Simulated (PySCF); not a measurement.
Gas-phase reaction: 3 CO₂ + 3 C₄H₁₀ (isobutane) = 4 C₃H₆ (cyclic) + 3 HCOOH

Energies from PySCF (xtb for GFN2), thermal terms from the rigid-rotor harmonic-oscillator model, ideal gas at 1 bar. The comparison is the NASA 1993 polynomial table, which mixes measured and estimated data. † marks an energy on the PBE0/def2-TZVP geometry and frequencies; other levels use their own. 6-31G* has spherical d functions here. All species are closed-shell singlets. B3LYP is the form with VWN-RPA correlation. The harmonic model lacks anharmonicity and excited electronic states, which grow with temperature; levels with a mode under 35 cm⁻¹ are left out. Internal rotation in C₄H₁₀ (isobutane), HCOOH is treated as a harmonic vibration of one conformer, which makes the entropy rough.

```csv
level,"ΔH°(298 K), kJ",minus table,"ΔG°(800 K), kJ"
table,663.0,-,535.5
B3LYP/def2-TZVP†,659.1,-3.9,528.7
GFN2-xTB,722.0,59.0,597.5
HF/6-31G*,728.7,65.7,594.4
HF/def2-TZVP†,685.1,22.1,554.7
M06-2X/def2-TZVP†,603.4,-59.6,473.0
r2SCAN/def2-TZVP†,672.8,9.8,542.4
LDA/def2-TZVP†,608.3,-54.7,477.8
```
